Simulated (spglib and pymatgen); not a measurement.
A powder of Ta₂MnV₃ is trigonal.

Simulated powder pattern, Ag Kα, λ = 0.560885 Å (kinematic, ideal powder, no thermal factors, no anomalous dispersion; the 18 strongest lines at most, above 1 %, up to 2θ = 30°):

| 2θ (°) | I/Imax (%) |
|---|---|
| 7.87 | 38 |
| 8.10 | 15 |
| 12.82 | 79 |
| 13.11 | 70 |
| 15.06 | 47 |
| 15.19 | 100 |
| 15.43 | 46 |
| 15.78 | 13 |
| 22.31 | 18 |
| 22.47 | 33 |
| 22.97 | 17 |
| 23.77 | 27 |
| 23.92 | 26 |
| 24.16 | 12 |
| 25.81 | 25 |
| 26.39 | 23 |
| 29.05 | 15 |
| 29.44 | 15 |

Task: Assign Miller indices and find the cell.

Result: Centring R, a = 5.0224 Å, b = 5.0224 Å, c = 11.9115 Å, α = 90.00°, β = 90.00°, γ = 120.00°. Lines: 7.87° (1 0 -1 1), 8.10° (0003), 12.82° (1 1 -2 0), 13.11° (1 0 -1 4), 15.06° (0 2 -2 1), 15.19° (1 1 -2 3), 15.43° (0 1 -1 5), 15.78° (2 0 -2 2), 22.31° (3 0 -3 0), 22.47° (2 1 -3 4), 22.97° (0 1 -1 8), 23.77° (3 0 -3 3)+(0 3 -3 3), 23.92° (1 2 -3 5), 24.16° (0 2 -2 7), 25.81° (2 2 -4 0), 26.39° (2 0 -2 8), 29.05° (1 3 -4 4), 29.44° (1 2 -3 8). The structure behind the pattern has space group R-3m, hexagonal axes (No. 166); the lines alone need not fix it.

The structure is the DFT-relaxed one (GGA, GGA+U or r2SCAN) of Materials Project entry mp-1217985. By spglib and pymatgen, symprec 0.01 Å.
